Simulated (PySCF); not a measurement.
# Exercise with solution: refractive index and permittivity of the vapour

Mo(NH)(F)2(Cl)2 (Cl2F2HMoN), SMILES [NH]=[Mo]([F])([F])([Cl])[Cl], multiplicity 1.

Geometry optimised at B3LYP-D3(BJ)/def2-SVP. The multiplicity is an assumed one; other spin states were not compared. The def2 effective core potentials stand for the cores of Mo; spin–orbit coupling is left out.

PBE/def2-TZVP (PySCF) gives a mean static polarisability of 80.8 bohr³ and a dipole moment of 2.90 D. Take an ideal gas at 298.15 K and 1 bar, whether or not the substance is that volatile.

### Question
Work out n − 1 in the optical limit and the static ε − 1.

### Answer

Polarisability volume α' = 80.8 × 0.148185 = 11.97 Å³. Number density N = p/kT = 2.43e-5 Å⁻³.
Dilute limit of Lorentz–Lorenz: n − 1 = 2π N α' = 0.0018.
Orientation term of Debye: μ²/(3kT) = 8.098 Å³ × μ²(D²) = 68.10 Å³.
ε − 1 = 4π N (α' + μ²/3kT) = 0.024. Orientation of the dipole supplies 85 % of the static response; it can't follow optical fields. Vibrational polarisation and dispersion are left out.
